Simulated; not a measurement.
## Bands, cutoff and cost in G0W0 for KSrYWO6 (F-43m)

How do accuracy and time trade against each other in G0W0 on KSrYWO6 (F-43m)?

Main program and level: unnamed code; G0W0 on PBE, plane waves, PAW; PAW set soft_1.

Most raw output is cut from this account.

### Step 1. The structure

Symmetry: F-43m, No. 216, cubic system. The conventional cell has a = 8.387 Å, b = 8.387 Å, c = 8.387 Å, α = 90.00°, β = 90.00°, γ = 90.00°. Nearest to K lie 12 O at 2.97 Å. Nearest to Sr lie 12 O at 2.97 Å. Nearest to Y lie 6 O at 2.24 Å. Nearest to W lie 6 O at 1.95 Å. O has 1 W at 1.95 Å and 1 Y at 2.24 Å and 2 K at 2.97 Å and 2 Sr at 2.97 Å nearest. Farther neighbours and most contacts between anions are not listed.

The cell and positions are those that the Materials Project relaxed with its own functionals (PBE, PBE+U or r2SCAN), kept fixed. Spin-orbit coupling is left out unless a step names it.

### Step 2. 132 empty bands, screening to 54 eV

G0W0 replaces the xc potential by the self-energy, built once from these orbitals. Only a window of levels is corrected, while the sums run over the empty bands that the input names. This step takes PAW set soft_1 files.

File input.yaml:

```yaml
crystal:
  lattice:
    - [0.0, 4.19349146, 4.19349146]
    - [4.19349146, 0.0, 4.19349146]
    - [4.19349146, 4.19349146, 0.0]
  atoms:
    - { symbol: K, position: [0.25, 0.25, 0.25] }
    - { symbol: Sr, position: [0.75, 0.75, 0.75] }
    - { symbol: "Y", position: [0.5, 0.5, 0.5] }
    - { symbol: W, position: [0.0, 0.0, 0.0] }
    - { symbol: O, position: [0.76724227, 0.23275773, 0.23275773] }
    - { symbol: O, position: [0.23275773, 0.76724227, 0.76724227] }
    - { symbol: O, position: [0.76724227, 0.76724227, 0.23275773] }
    - { symbol: O, position: [0.23275773, 0.23275773, 0.76724227] }
    - { symbol: O, position: [0.23275773, 0.76724227, 0.23275773] }
    - { symbol: O, position: [0.76724227, 0.23275773, 0.76724227] }
kpoints:
  mp_grid: { grid: [4, 4, 4] }
hamiltonian:
  xc: pbe
  pseudopotentials: { kind: paw, paw: { folder: soft_1 } }
scf:
  occupations: { method: fixed }
gw:
  n_empty_bands: 132
  ecut_chi: 54
  qp_bands: [v3, c3]
  qp_kpoints: band_edges
  screening: { model: contour_deformation }
```

Command:

```
$ dft run input.yaml --threads 2 --pin off --max-ram 92160MiB --backend cuda --events-out ev --progress --plain --runs-dir out --devices 1 --max-vram 13GiB
```

Run time: 14 s. Hardware: 1 × NVIDIA H100 80GB HBM3 (shared by 6 runs) with 2 threads of AMD EPYC 7R13 (Zen 3), shared host; peak memory 1.2 GiB; 18 s of CPU time.

This step gave:

* bands summed: 172
* RPA ε∞ on this mesh (eigenvalues): 4.406, 4.406, 4.406
* plane waves in the screening matrix: 137
* q-points in the mesh: 64
* G0W0 gap on the mesh: 3.881 eV
* k of the valence top: 0, 0, 0
* k of the conduction bottom: 0, -0.5, -0.5
* starting gap on the mesh: 2.462 eV
* Z at the valence top: 0.7343
* Z at the conduction bottom: 0.7953
* least direct G0W0 gap on the computed points: 3.918 eV

The gap on the mesh goes from 2.46 eV to 3.88 eV, a correction of +1.42 eV. Between the two edge states, bare exchange in place of the xc potential would open the gap by 10.21 eV, and correlation takes back 8.79 eV.

### Step 3. 375 empty bands, screening to 108 eV

Bands and screening cutoff are moved together, since each hides the error of the other.

input.yaml: that of step 2 with these lines changed.

```diff
@@ -24,4 +24,4 @@
 gw:
-  n_empty_bands: 132
-  ecut_chi: 54
+  n_empty_bands: 375
+  ecut_chi: 108
   qp_bands: [v3, c3]
```

Run time: 23 s. Hardware: 1 × NVIDIA H100 80GB HBM3 (shared by 6 runs) with 2 threads; peak memory 1.6 GiB; 28 s of CPU time.

Numbers from this step:

| Quantity | Value |
| --- | --- |
| bands summed | 415 |
| RPA ε∞ on this mesh (eigenvalues) | 4.383, 4.383, 4.383 |
| plane waves in the screening matrix | 339 |
| q-points in the mesh | 64 |
| G0W0 gap on the mesh | 3.755 eV |
| k of the valence top | 0, 0, 0 |
| k of the conduction bottom | 0, -0.5, -0.5 |
| starting gap on the mesh | 2.462 eV |
| Z at the valence top | 0.7258 |
| Z at the conduction bottom | 0.7895 |
| least direct G0W0 gap on the computed points | 3.796 eV |

Against the run with 4×4×4 mesh, 132 empty bands, screening to 54 eV, PAW set soft_1 files, the gap moves by −0.13 eV.

### Step 4. 808 empty bands, screening to 180 eV

input.yaml: that of step 3 with these lines changed.

```diff
@@ -24,4 +24,4 @@
 gw:
-  n_empty_bands: 375
-  ecut_chi: 108
+  n_empty_bands: 808
+  ecut_chi: 180.0
   qp_bands: [v3, c3]
```

The job ended after 58 s (1 × NVIDIA H100 80GB HBM3 (shared by 6 runs) with 2 threads; peak memory 2.6 GiB; 84 s of CPU time).

This step gave:

```
bands summed                                 : 848
RPA ε∞ on this mesh (eigenvalues)            : 4.365, 4.365, 4.365
plane waves in the screening matrix          : 869
G0W0 gap on the mesh                         : 3.796 eV
k of the valence top                         : 0, 0, 0
k of the conduction bottom                   : 0, -0.5, -0.5
starting gap on the mesh                     : 2.462 eV
least direct G0W0 gap on the computed points : 3.836 eV
```

Against the run with 4×4×4 mesh, 375 empty bands, screening to 108 eV, PAW set soft_1 files, the gap moves by +0.04 eV.

### Step 5. Changing the k mesh: 2×2×2 mesh, 375 empty bands, screening to 108 eV, PAW set soft_1 files

Only the mesh changes. It samples the long-range screening, which converges on its own terms. Bands and cutoff differ from the step before, so it is read against an earlier run that matches them.

input.yaml: that of step 4 with these lines changed.

```diff
@@ -17,3 +17,3 @@
 kpoints:
-  mp_grid: { grid: [4, 4, 4] }
+  mp_grid: { grid: [2, 2, 2] }
 hamiltonian:
@@ -24,4 +24,4 @@
 gw:
-  n_empty_bands: 808
-  ecut_chi: 180.0
+  n_empty_bands: 375
+  ecut_chi: 108
   qp_bands: [v3, c3]
```

The job ended after 7.8 s (1 × NVIDIA H100 80GB HBM3 (shared by 6 runs) with 2 threads; peak memory 1.2 GiB).

This step gave:

```yaml
bands_summed: 415
rpa_eps_infinity_on_this_mesh_eigenvalues: 5.176, 5.176, 5.176
plane_waves_in_the_screening_matrix: 339
g0w0_gap_on_the_mesh: 3.661 eV
k_of_the_valence_top: 0, 0, 0
k_of_the_conduction_bottom: 0, -0.5, -0.5
starting_gap_on_the_mesh: 2.415 eV
least_direct_g0w0_gap_on_the_computed_points: 3.708 eV
```

Against the run with 4×4×4 mesh, 375 empty bands, screening to 108 eV, PAW set soft_1 files, the gap moves by −0.09 eV, while the start moved by −0.05 eV.

### Step 6. Changing the frequency model: 4×4×4 mesh, 808 empty bands, screening to 180 eV, plasmon pole, PAW set soft_1 files

A plasmon pole stands in for the full frequency dependence of the screening; this run shows what that costs in accuracy. Bands and cutoff differ from the step before, so it is read against an earlier run that matches them.

input.yaml: that of step 5 with these lines changed.

```diff
@@ -17,3 +17,3 @@
 kpoints:
-  mp_grid: { grid: [2, 2, 2] }
+  mp_grid: { grid: [4, 4, 4] }
 hamiltonian:
@@ -24,6 +24,6 @@
 gw:
-  n_empty_bands: 375
-  ecut_chi: 108
+  n_empty_bands: 808
+  ecut_chi: 180.0
   qp_bands: [v3, c3]
   qp_kpoints: band_edges
-  screening: { model: contour_deformation }
+  screening: { model: godby_needs }
```

The job ended after 75 s (1 × NVIDIA H100 80GB HBM3 (shared by 6 runs) with 2 threads; peak memory 5.4 GiB).

Numbers from this step:

```
bands summed                                 : 848
plasmon-pole fit frequency                   : 27.35 eV
RPA ε∞ on this mesh (eigenvalues)            : 4.365, 4.365, 4.365
plane waves in the screening matrix          : 869
G0W0 gap on the mesh                         : 3.772 eV
k of the valence top                         : 0, 0, 0
k of the conduction bottom                   : 0, -0.5, -0.5
starting gap on the mesh                     : 2.462 eV
least direct G0W0 gap on the computed points : 3.816 eV
```

Against the run with 4×4×4 mesh, 808 empty bands, screening to 180 eV, PAW set soft_1 files, the gap moves by −0.02 eV.

### Step 7. Changing the files and raising the bands: 4×4×4 mesh, 1198 empty bands, screening to 234 eV, hard PAW files

Other atomic data (hard PAW) test the pseudisation: the cutoff goes from 420 to 930 eV and the valence electrons from 80 to 94, which opens shells that were frozen. Bands and screening cutoff change too, so the step is no clean test of the files.

This step: G0W0 on PBE, plane waves, PAW.

input.yaml: that of step 6 with these lines changed.

```diff
@@ -20,3 +20,3 @@
   xc: pbe
-  pseudopotentials: { kind: paw, paw: { folder: soft_1 } }
+  pseudopotentials: { kind: paw, source: dft }
 scf:
@@ -24,6 +24,6 @@
 gw:
-  n_empty_bands: 808
-  ecut_chi: 180.0
+  n_empty_bands: 1198
+  ecut_chi: 234.0
   qp_bands: [v3, c3]
   qp_kpoints: band_edges
-  screening: { model: godby_needs }
+  screening: { model: contour_deformation }
```

Wall time 3.8 min (1 × NVIDIA H100 80GB HBM3 (shared by 6 runs) with 2 threads); peak memory 5.6 GiB; 6 min of CPU time.

This step gave:

```yaml
bands_summed: 1245
rpa_eps_infinity_on_this_mesh_eigenvalues: 4.365, 4.365, 4.365
plane_waves_in_the_screening_matrix: 1243
g0w0_gap_on_the_mesh: 3.850 eV
k_of_the_valence_top: 0, 0, 0
k_of_the_conduction_bottom: 0, -0.5, -0.5
starting_gap_on_the_mesh: 2.465 eV
least_direct_g0w0_gap_on_the_computed_points: 3.889 eV
```

Against the run with 4×4×4 mesh, 808 empty bands, screening to 180 eV, PAW set soft_1 files, the gap moves by +0.05 eV.

### Step 8. Convergence and cost

Times are wall times on 1 × NVIDIA H100 80GB HBM3 (shared by 6 runs) with 2 threads of AMD EPYC 7R13 (Zen 3), shared host, good to a factor of about two.

```csv
mesh,files,frequency,bands summed,cutoff (eV),start (eV),G0W0 (eV),time,host memory (GiB)
4×4×4,PAW set soft_1,contour deformation,172,54,2.462,3.881,14 s,1.2
4×4×4,PAW set soft_1,contour deformation,415,108,2.462,3.755,23 s,1.6
4×4×4,PAW set soft_1,contour deformation,848,180,2.462,3.796,58 s,2.6
2×2×2,PAW set soft_1,contour deformation,415,108,2.415,3.661,7.8 s,1.2
4×4×4,PAW set soft_1,plasmon pole,848,180,2.462,3.772,75 s,5.4
4×4×4,hard PAW,contour deformation,1245,234,2.465,3.850,3.8 min,5.6
```

How the two edges are built up, in eV (the quasiparticle level is the starting level plus Σx plus Σc less Vxc):

```
      run               edge  start      Σx     Σc     Vxc     Z     QP
172 bands        valence top   7.79  -25.74   4.90  -20.64  0.73   7.59
172 bands  conduction bottom  10.25  -13.39  -3.89  -18.49  0.80  11.47
415 bands        valence top   7.79  -25.74   4.66  -20.64  0.73   7.35
415 bands  conduction bottom  10.25  -13.39  -4.25  -18.49  0.79  11.10
848 bands        valence top   7.79  -25.74   4.44  -20.64  0.72   7.13
848 bands  conduction bottom  10.25  -13.39  -4.43  -18.49  0.79  10.92
```

### Step 9. What came out

* 172 bands, 54 eV: 3.881 eV
* 415 bands, 108 eV: 3.755 eV
* 848 bands, 180 eV: 3.796 eV
* mesh and start: 4×4×4, PBE

In words: From 172 to 848 bands the gap moves by −0.08 eV while the time grows 4.0-fold. Σc changes by −0.46 eV at the valence top and −0.54 eV at the conduction bottom, so the levels themselves move more than the gap between them. The gap turns back along the series, so no limit is drawn from it. On the 2×2×2 mesh in place of 4×4×4 the gap differs by −0.09 eV, of which −0.05 eV is already in the start. The plasmon-pole model gives −0.02 eV against contour deformation, 2 % of the correction, and saved no time in this program. With hard PAW files and 1245 bands the gap is 3.85 eV. The many-body steps are scalar-relativistic: spin-orbit coupling is not in them.

[Paths, hosts, dates, memory and timing lines, banners, echoed tables and standing remarks are left out of the program output.]

[Logs are printed without paths, hosts, clocks, repeated set-up lines and the standing remarks that a program may print on its own settings, such as how far it seeks lower states.]

[Runs of the session that timed out or met a known fault of the program may be left out.]

[Cells called generated may have been cut or substituted from an entry of the Crystallography Open Database or the Materials Project.]

[Hosts, paths, dates, database ids (printed as entryN), source tags and the programs' standing remarks are cut or masked in the printed files.]
